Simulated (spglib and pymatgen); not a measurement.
**Nd$_{2}$AlCo$_{2}$ in Immm**

Space group Immm (No. 71); a = 4.0209 Å, b = 5.6126 Å, c = 8.8474 Å, α = 90.00°, β = 90.00°, γ = 90.00°

```
atom  site  symmetry       x       y       z
----  ----  --------  ------  ------  ------
Nd      4j       mm2  0.0000  0.5000  0.1991
Al      2a       mmm  0.0000  0.0000  0.0000
Co      4h       m2m  0.0000  0.2298  0.5000
```

Problem. What layers does a cut along (001) meet, and what is the surface unit cell?

Solution. Surface mesh 4.021 Å × 5.613 Å, angle 90.0°, area 22.57 Å². The stacking repeats (up to a lateral shift) every 4.424 Å. Layers (atoms within 0.1 Å grouped), per mesh:

```csv
layer,height (Å),atoms,gap to next (Å)
1,0.00,Nd,0.90
2,0.90,Nd,1.76
3,2.66,Al Co2,1.76
```

Structure: Materials Project mp-13430, relaxed with DFT. Worked out with spglib and pymatgen to 0.01 Å.
